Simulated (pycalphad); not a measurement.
Effect of Ti content in Ta-Ti

Computed with pycalphad from the COST 507 light-alloy database (1999), at 1 atm. The database dates from 1999; later assessments differ in places, in temperatures and in the compounds included. Phase fractions are per mole of atoms. Kinetics are ignored, which matters at the lower temperatures.

```json
[
 {"alloy": "Ta-0.37Ti (at.%)", "liquidus (K)": "3284", "first solid": "bcc", "solidus (K)": "3275", "phases at 1200 K": "bcc 1.00"},
 {"alloy": "Ta-0.5Ti (at.%)", "liquidus (K)": "3282", "first solid": "bcc", "solidus (K)": "3270", "phases at 1200 K": "bcc 1.00"},
 {"alloy": "Ta-0.75Ti (at.%)", "liquidus (K)": "3278", "first solid": "bcc", "solidus (K)": "3260", "phases at 1200 K": "bcc 1.00"},
 {"alloy": "Ta-1Ti (at.%)", "liquidus (K)": "3275", "first solid": "bcc", "solidus (K)": "3250", "phases at 1200 K": "bcc 1.00"},
 {"alloy": "Ta-2Ti (at.%)", "liquidus (K)": "3259", "first solid": "bcc", "solidus (K)": "3213", "phases at 1200 K": "bcc 1.00"}
]
```
